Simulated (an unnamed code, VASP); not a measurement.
# Cross-check of SiC (Moissanite 3C) between VASP and the unnamed code, part 2 of 2

Aim: how closely do two programs agree when they are given the same cell, functional and k mesh? The cell is taken from a series of VASP runs on this material, whose earlier steps may have relaxed, scaled or displaced it; both programs get it as it stands.

VASP 6.6.1 and the unnamed code.

So far: The starting structure; VASP: zone-centre phonons, PBE.

## (3) the unnamed code: zone-centre phonons, PBE

Level of this step: the unnamed code beside VASP: Kohn-Sham DFT, plane waves, PBE (unnamed code).

The unnamed code runs on its default PAW (the set named soft_2) files.

The same cell, functional and mesh now go to the unnamed code, which takes its cutoff from its data sets.

input.yaml

```yaml
crystal:
  lattice:
    - [0.0, 2.1897016012, 2.1897016012]
    - [2.1897016012, 0.0, 2.1897016012]
    - [2.1897016012, 2.1897016012, 0.0]
  atoms:
    - { symbol: Si, position: [0.0, 0.0, 0.0] }
    - { symbol: C, position: [0.75, 0.75, 0.75] }
hamiltonian:
  xc: pbe
  pseudopotentials: { kind: paw }
kpoints:
  mp_grid: { grid: [12, 12, 12] }
scf:
  occupations: { method: fixed }
phonons:
  method: dfpt
  qpoints: [[0, 0, 0]]
  dielectric: true
  rigid_motions: translations
```

Command:

```
> dft run input.yaml --threads 4 --pin off --max-ram 9216MiB --backend cpu --events-out ev --progress --plain --runs-dir out
```

Numbers of over 12 decimals in the logs are rounded to 6 here.

The log of the run:

```text
Engine: dft, aarch64-unknown-linux-gnu
Pseudopotentials: kind: paw
Pseudopotential: Si, paw, valence charge 4, recommended cutoff 420 eV (normal), Si.paw
Pseudopotential: C, paw, valence charge 4, recommended cutoff 420 eV (normal), C.paw
Functional definition: PBE
  parameter kappa = 0.804
  parameter beta = 0.066725
  exchange = pbe_x(kappa = kappa, mu = beta*pi^2/3)
  correlation = pbe_c(beta = beta)
Crystal: 2 atoms, lattice volume = 20.998 Å³
Basis set: ecut = 420 eV, 411 PW (Γ), exchange–correlation on 48×48×48 points (8 copies of the dense FFT grid, shifted against one another)
Bands: 8, of which v1, the nominal top of the filled ones, is band 4 counted from 1 (3 counted from 0)
Symmetry: 24 space group operations
k-points: 280 of 1728 (irreducible under 4 space group operations, time reversal used)
Non-local potential: Si, projectors of the file, l = 0: 2, l = 1: 2, l = 2: 2
Non-local potential: C, projectors of the file, l = 0: 2, l = 1: 2, l = 2: 1
PAW form: soft (Blöchl's): semilocal exchange-correlation on the pseudo side does not see the compensation charge
PAW one-centre angular grid: Si, 110 points (default); XC on 64 Gauss nodes
PAW one-centre angular grid: C, 110 points (default); XC on 64 Gauss nodes
Initial density: superposition of atomic densities (neutral atoms: chi_scale 0, normalization atom), corrected by the library's trained network
Initial wavefunctions: pseudopotential atomic-orbital guess
Functional: x = pbe(κ = 0.804, μ = 0.219515), c = pbe(β = 0.066725)
SCF iter   1: F=—  HF=-887.160317 eV  |F-HF|=—  |Δ(HF+E_count)|=         —  Δρ=2.39e-3  dr2=1.28e-3  ethr=1.77e-3  ⟨swp⟩=4.8  Hψ=15817  notcnv=0  defer=480
preconditioner: auto → none  [insulator: Δε(μ)=1.347 eV  Ē_g=13.905 eV  n_scr=0 (ndim 8)  ℏωp=22.9 eV  f_vac=0.000  ε∞_Penn≈3.7]
SCF iter   2: F=—  HF=-887.160208 eV  |F-HF|=—  |Δ(HF+E_count)|=   1.09e-4  Δρ=8.89e-4  dr2=1.09e-4  ethr=1.60e-5  ⟨swp⟩=2.7  Hψ=5868  notcnv=0  defer=548
SCF iter   3: F=—  HF=-887.160212 eV  |F-HF|=—  |Δ(HF+E_count)|=   3.20e-6  Δρ=3.66e-4  dr2=7.40e-6  ethr=1.37e-6  ⟨swp⟩=2.7  Hψ=3336  notcnv=0  defer=424
SCF iter   4: F=—  HF=-887.160238 eV  |F-HF|=—  |Δ(HF+E_count)|=   2.66e-5  Δρ=4.00e-5  dr2=2.94e-7  ethr=9.25e-8  ⟨swp⟩=2.1  Hψ=3463  notcnv=0  defer=57
SCF iter   5: F=—  HF=-887.160238 eV  |F-HF|=—  |Δ(HF+E_count)|=   2.15e-7  Δρ=3.17e-6  dr2=1.48e-9  ethr=3.67e-9  ⟨swp⟩=2.1  Hψ=3325  notcnv=0
SCF iter   6: F=-887.160238 eV  HF=-887.160238 eV  |F-HF|=3.25e-11  |Δ(HF+E_count)|=   1.53e-9  Δρ=4.88e-7  dr2=3.86e-11  ethr=1.25e-12  ⟨swp⟩=7.0  Hψ=12891  notcnv=0
SCF 1 converged in 6 iterations: F = -887.160238 eV  dr2 = 3.86e-11
  greatest PAW one-centre occupation: 0.643 electrons in one spin orbital (limit 2), on the C atom at site 1 (counted from 0), in its partial waves of l = 0
NSCF: frozen V_eff on 1 k-points
DFPT response loops at Γ: preconditioner auto → none (the input reference at scf.mixing.eps_inf says where Resta's filter doesn't serve); β = 0.50; Broyden in place of MSR1
── the response to a field inside a basis, on 12×12×12 k-points: an SCF that follows is theirs, and a resumed run solves both again ──
Bands: 5, of which v1, the nominal top of the filled ones, is band 4 counted from 1 (3 counted from 0)
k-points: 182 of 1728 (irreducible under 6 space group operations, time reversal used)
Initial density: handed on by an earlier stage of this run
Initial wavefunctions: pseudopotential atomic-orbital guess (no wavefunctions were taken with the density)
Eigensolver: Dense (182 Hₖ)
SCF iter   1: F=—  HF=-887.161453 eV  |F-HF|=—  |Δ(HF+E_count)|=         —  Δρ=3.74e-4  dr2=4.40e-6  ethr=1.00e-1
preconditioner: auto → none  [insulator: Δε(μ)=1.531 eV  Ē_g=10.609 eV  n_scr=0 (ndim 8)  ℏωp=22.9 eV  f_vac=0.000  ε∞_Penn≈5.7]
SCF iter   2: F=—  HF=-887.161459 eV  |F-HF|=—  |Δ(HF+E_count)|=   5.67e-6  Δρ=1.86e-4  dr2=1.04e-6  ethr=5.50e-8
SCF iter   3: F=—  HF=-887.161461 eV  |F-HF|=—  |Δ(HF+E_count)|=   2.14e-6  Δρ=4.38e-5  dr2=2.18e-7  ethr=1.30e-8
SCF iter   4: F=-887.161461 eV  HF=-887.161461 eV  |F-HF|=4.65e-10  |Δ(HF+E_count)|=   9.75e-9  Δρ=3.61e-6  dr2=9.32e-10  ethr=2.72e-9
SCF 1 converged in 4 iterations: F = -887.161461 eV  dr2 = 9.32e-10
  greatest PAW one-centre occupation: 0.644 electrons in one spin orbital (limit 2), on the C atom at site 1 (counted from 0), in its partial waves of l = 0
DFPT response loops at Γ: mixed as the last ones told, above
SCF converged after 6 iterations
Free energy (F): -887.160238 eV
Harris-Foulkes:  -887.160238 eV  (|F-HF|=3.25e-11)
Internal energy: -887.160238 eV  (E = F + TS)
E sigma→0 (E₀):  -887.160238 eV
Fermi energy:    9.295509 eV
--- Per-component energies (eV) ---
  E_band       = 27.525442
  E_kinetic    = 134.929372
  E_local      = -105.302411  (includes V_loc(G=0)·N_el)
  E_nonlocal   = 51.666829
  E_hartree    = 32.201141
  E_xc         = -105.241052
  E_vxc        = -109.028481  (∫ρ·V_xc dr)
  E_paw        = -612.022156  (= ΣΔE_a)
  E_vpaw       = -9.142119  (= ΣTr[D̂ρ^β])
  E_aug_tail   = 0.000011  (compensation charges beyond the density's cutoff)
  E_ewald      = -283.391973
  E_smearing   = -0.000000  (= −TS)
  E_closure    = 0.000000  (closes the sum)
  Σ components = -887.160238   (vs F -887.160238, Δ=0.00e0)
--- Band table (eV; the first three rows and the last of 280) ---
  k-point 0: bands = ["-5.9934", "9.2955", "9.2955", "9.2955", "15.3379", "16.5040", "16.5040", "16.5040"]
  k-point 1: bands = ["-5.8591", "8.5695", "9.2010", "9.2010", "15.5955", "16.6415", "16.6779", "16.6779"]
  k-point 2: bands = ["-5.4604", "6.9344", "8.9667", "8.9667", "15.4972", "17.0189", "17.0189", "17.5041"]
  k-point 279: bands = ["-0.8204", "2.2934", "4.3749", "4.6673", "14.4832", "18.5907", "18.6134", "19.0012"]
--- Phonons (Γ-DFPT): 2 representative perturbations + reference, on 280 of 1728 k-points (Σ response iterations 6) ---
  k mesh reduced under 4 symmetry operations, with k and −k counted as one. Each operation leaves every solved perturbation unchanged. A smaller set is not considered because the run solves the response to a homogeneous field
  ASR residual: 2.333e-4 → 0.000e0 eV/Å²; symmetrization residual: 3.198e-7 eV/Å²
  ASR residual per site (eV/Å²): 7.26e-6 2.33e-4
  Γ frequencies (cm⁻¹): 0.00 0.00 0.00 775.04 775.04 775.04
  ε∞ (high-frequency dielectric tensor):
        7.001382     0.000000    -0.000000
        0.000000     7.001382     0.000000
       -0.000000     0.000000     7.001382
  ε⁰ (static dielectric tensor: ions relaxed, cell fixed):
       10.386754    -0.000000    -0.000000
       -0.000000    10.386754     0.000000
       -0.000000     0.000000    10.386754
  ε⁰ − ε∞ (ionic part):
        3.385373    -0.000000    -0.000000
       -0.000000     3.385373     0.000000
       -0.000000     0.000000     3.385373
  softest optical mode at Γ: 775.04 cm⁻¹; the repairs (sum rule, projections) moved no ω² at Γ by more than (2.31 cm⁻¹)²
  Born effective charges Z* (e; rows j = field, columns β = displacement):
    site 0:
         2.70201   -0.00000    0.00000
         0.00000    2.70201    0.00000
        -0.00000    0.00000    2.70201
    site 1:
        -2.70201    0.00000   -0.00000
        -0.00000   -2.70201   -0.00000
         0.00000   -0.00000   -2.70201
  Z* charge neutrality: 9.859e-4 e pre-enforcement
  solved inside a basis spanned on kpoints, on 12×12×12 k-points, its susceptibility summed on 16×16×16: ε∞ is read to err by 2.0e-2, Z* by 9.5e-3 e (field_mesh: kpoints solves on kpoints); Z* is corrected for what the basis lacks
  optical modes at Γ without the LO–TO term, one row a degenerate level:
      ω (cm⁻¹)  modes    IR ((D/Å)²/amu)
        775.04      3            60.0625
  optical modes at Γ + LO–TO along q̂ = [1.0000, 0.0000, 0.0000]:
      ω (cm⁻¹)  modes    IR ((D/Å)²/amu)
        775.04      2            40.0417
        944.00      1            20.0208
  optical modes at Γ + LO–TO along q̂ = [0.0000, 1.0000, 0.0000]:
      ω (cm⁻¹)  modes    IR ((D/Å)²/amu)
        775.04      2            40.0417
        944.00      1            20.0208
  optical modes at Γ + LO–TO along q̂ = [0.0000, 0.0000, 1.0000]:
      ω (cm⁻¹)  modes    IR ((D/Å)²/amu)
        775.04      2            40.0417
        944.00      1            20.0208
--- Phonons (arbitrary-q DFPT): 1 explicit q-point ---
  q = [0, 0, 0] (of the zone-centre solve; hermiticity 3.44e-8, symmetrization 1.93e-15): -0.00 -0.00 0.00 775.04 775.04 775.04
  sum rule: each row above includes the acoustic sum rule's correction from the zone centre's row sums; it moved no ω² by more than (2.30 cm⁻¹)²
```

It took 11 s on 4 threads of Arm Neoverse V2, shared host; peak memory 0.52 GiB; 39 s of CPU time.

## (4) Differences

Known differences besides the potentials themselves: the cutoff is 420 eV in the unnamed code and 520 eV in VASP; VASP leaves aspherical gradient terms in its spheres out (LASPH is not set), the unnamed code keeps them. Total energies have different zeros and are not compared.

Compared:

| quantity | unnamed code | VASP | difference |
| --- | --- | --- | --- |
| ε∞ xx | 7.00 | 6.99 | +0.10 % |
| ε∞ yy | 7.00 | 6.99 | +0.10 % |
| ε∞ zz | 7.00 | 6.99 | +0.10 % |
| Born charge of Si1 (mean of the diagonal) (e) | 2.70 | 2.69 | +0.01 |
| Born charge of C2 (mean of the diagonal) (e) | -2.70 | -2.69 | -0.01 |
| optical mode 1 to 3 (cm⁻¹) | 775.0 | 774.9 | +0.02 % |

Modes are paired by rising frequency and degeneracy, not by their patterns, so a pair may still set unlike modes beside each other.

## (5) Other set-ups

Further runs change the set-up of one program: the unnamed code's method, potentials or start, or VASP's data sets, cutoff or form of LDA. The table gives the unnamed code less VASP for each quantity, since a change that brings one quantity closer may part another.

| run | optical mode 1 to 3 (%) |
| --- | --- |
| as above | 0.015 |
| unnamed code's all-electron LAPW method | -0.023 |

The further unnamed-code run took 30 s on 4 threads of Arm Neoverse V2, shared host.

## (6) VASP: relaxation of cell and atoms, PBEsol with D3(BJ)

The relaxed volume is the usual yardstick between codes: its relative difference is about their pressure difference at one cell divided by the bulk modulus. The cell compared in this pair holds 20.35 Å³, against 21.00 Å³ for the pair before.

INCAR

```
SYSTEM = SiC
PREC = Accurate
ENCUT = 520
EDIFF = 1E-07
NELM = 100
ISMEAR = 0
SIGMA = 0.03
LREAL = .FALSE.
ALGO = Normal
GGA = PS
IVDW = 12
NBANDS = 10
LORBIT = 11
LWAVE = .FALSE.
LCHARG = .FALSE.
KPAR = 8
IBRION = 2
NSW = 50
ISIF = 3
EDIFFG = -0.002
```

POSCAR

```
SiC
1.0
    0.0000000000      2.1670920554      2.1670920554
    2.1670920554      0.0000000000      2.1670920554
    2.1670920554      2.1670920554      0.0000000000
Si C
1 1
Direct
    0.0000000000      0.0000000000      0.0000000000
    0.7500000000      0.7500000000      0.7500000000
```

KPOINTS

```
Automatic mesh
0
Gamma
12 12 12
0 0 0
```

PAW data sets: Si and C (PBE family, release 64).

Command:

```
> mpirun -np 8 vasp_std
```

The log of the run:

```text
[banner, memory and clock lines left out]
running    8 mpi-ranks, on    1 nodes
[...]
[... a notice as in an earlier step ...]

|                                                                             |
|               ----> ADVICE to this user running VASP <----                  |
|                                                                             |
|     You enforced a specific xc type in the INCAR file but a different       |
|     [... a line on the potential file left out ...]
|     I HOPE YOU KNOW WHAT YOU ARE DOING!                                     |
|                                                                             |

 LDA part: xc-table for (Slater+PW92), standard interpolation
 POSCAR, INCAR and KPOINTS ok, starting setup
[...]
entering main loop
       N       E                     dE             d eps       ncg     rms          rms(c)
DAV:   1     0.382579437384E+01    0.38258E+01   -0.40264E+03  1464   0.676E+02
DAV:   2    -0.170513084308E+02   -0.20877E+02   -0.20062E+02  1870   0.111E+02
DAV:   3    -0.177518838127E+02   -0.70058E+00   -0.69933E+00  1698   0.182E+01
DAV:   4    -0.177547940289E+02   -0.29102E-02   -0.29099E-02  1662   0.147E+00
[...]
DAV:  11    -0.159107722395E+02   -0.24295E-06   -0.10173E-05  1624   0.194E-02    0.485E-03
DAV:  12    -0.159107724793E+02   -0.23977E-06   -0.48503E-07  1544   0.475E-03    0.521E-04
DAV:  13    -0.159107725091E+02   -0.29855E-07   -0.13486E-08   758   0.873E-04
   1 F= -.16402440E+02 E0= -.16402440E+02  d E =-.164024E+02
[...]
reached required accuracy - stopping structural energy minimisation
```

OUTCAR, selected parts (step 6):

```text
 Edisp (eV)   -0.49167

  Total       0.00056     0.00056     0.00056     0.00000     0.00000    -0.00000
  in kB       0.04400     0.04400     0.04400     0.00000     0.00000    -0.00000
  external pressure =        0.04 kB  Pullay stress =        0.00 kB

 POSITION                                       TOTAL-FORCE (eV/Angst)
 -----------------------------------------------------------------------------------
      0.00000      0.00000      0.00000        -0.000000      0.000000      0.000000
      3.25064      3.25064      3.25064         0.000000     -0.000000     -0.000000
 -----------------------------------------------------------------------------------
    total drift:                               -0.000000     -0.000000     -0.000000

  FREE ENERGIE OF THE ION-ELECTRON SYSTEM (eV)
  ---------------------------------------------------
  free  energy   TOTEN  =       -16.4024400560 eV

  energy  without entropy=      -16.4024400560  energy(sigma->0) =      -16.40244006

 reached required accuracy - stopping structural energy minimisation

[... 1 part as in an earlier step ...]

[... 2 further parts left out ...]
[key lines of the parts left out:]
E-fermi :   8.3619
```

## (7) the unnamed code: relaxation of cell and atoms, PBEsol with D3(BJ)

The same cell, functional, mesh and smearing now go to the unnamed code, which takes its cutoff from its data sets.

The cell is taken from a series of VASP runs on this material, whose earlier steps may have relaxed, scaled or displaced it; both programs get it as it stands.

input.yaml

```yaml
crystal:
  lattice:
    - [0.0, 2.1670920554, 2.1670920554]
    - [2.1670920554, 0.0, 2.1670920554]
    - [2.1670920554, 2.1670920554, 0.0]
  atoms:
    - { symbol: Si, position: [0.0, 0.0, 0.0] }
    - { symbol: C, position: [0.75, 0.75, 0.75] }
hamiltonian:
  xc: pbesol
  pseudopotentials: { kind: paw }
  dispersion: d3bj
kpoints:
  mp_grid: { grid: [12, 12, 12] }
scf:
  occupations: { method: gaussian, width: 0.03 }
relax:
  f_tol: 0.01
  max_steps: 60
  cell: { stress_tol: 0.05 }
output:
  forces: true
  stress: true
```

Command:

```
> dft run input.yaml --threads 4 --pin off --max-ram 9216MiB --backend cpu --events-out ev --progress --plain --runs-dir out
```

The log of the run:

```text
[...]
Crystal: 2 atoms, lattice volume = 20.355 Å³
Basis set: ecut = 420 eV, 411 PW (Γ), exchange–correlation on 48×48×48 points (8 copies of the dense FFT grid, shifted against one another)
Bands: 8, of which v1, the nominal top of the filled ones, is band 4 counted from 1 (3 counted from 0)
Symmetry: 24 space group operations
[...]
k-points: 72 of 1728 (time reversal used)
[...]
P = ⅓ Tr σ = -0.0025 GPa (-0.025 kbar)
--- Relaxed structure (3 steps of the walk, 3 accepted, 1 SCFs on fresh bases) ---
  F+E_penalty+E_count = -869.19450068 eV   max|allowed force component| = 1.156e-16 eV/Å   (the final SCF, on the basis selected at the relaxed cell)
  cell:  # Å, volume = 20.3225 Å³
    - [0, 2.165955, 2.165955]
    - [2.165955, 0, 2.165955]
    - [2.165955, 2.165955, 0]
  atoms:
    - { symbol: Si, position: [0, 0, 0] }
    - { symbol: C, position: [0.75, 0.75, 0.75] }
[key lines of the parts left out:]
SCF converged after 4 iterations
Free energy (F): -869.194501 eV
Fermi energy:    10.260127 eV
```

It took 1.4 s on 4 threads; peak memory 0.29 GiB.

## (8) Side by side

What differs besides the data sets and the points named for the pairs above, as far as they apply: both relaxations stop at a tolerance, which leaves soft axes loose, and VASP keeps its plane-wave basis; the unnamed code makes its cores anew for this functional, VASP keeps those of its PBE data sets; the unnamed code adds a Pulay correction to the stress that steers its cell, VASP none. Total energies have different zeros and are not compared.

Compared:

| quantity | unnamed code | VASP | difference |
| --- | --- | --- | --- |
| volume (Å³) | 20.32 | 20.35 | -0.16 % |
| edge a after relaxation, in the typed setting (Å) | 3.063 | 3.065 | -0.05 % |

The walks stopped with 0.00 GPa left in the unnamed code and 0.00 GPa in VASP; each walk ends within a tolerance, so the volume difference is uncertain by about these residues over the bulk modulus, most in soft cells.

## (9) Results

* r.m.s. difference of the optical zone-centre modes, each program's sorted by frequency (zone-centre phonons, PBE): 0.12 cm⁻¹
* difference in volume (relaxation of cell and atoms, PBEsol with D3(BJ)): -0.16 %

The difference in volume is -0.16 % (relaxation of cell and atoms, PBEsol with D3(BJ)), within the 1.2 % picked in this series as the mark of a large difference, as far as the stopping tolerances let one tell. Zone-centre phonons, PBE, the unnamed code's all-electron LAPW method: the difference in optical mode 1 to 3 goes from 0.015 to -0.023 %. How closely two codes agree says nothing of how well the functional describes the real material.

[Lines on the potential files, build, host, timing and source positions are cut from VASP's logs without a mark.]

[Logs are printed without paths, hosts, clocks, repeated set-up lines and the standing remarks that a program may print on its own settings, such as how far it seeks lower states.]

[Hosts, paths, dates, database ids (printed as entryN), source tags and the programs' standing remarks are cut or masked in the printed files.]
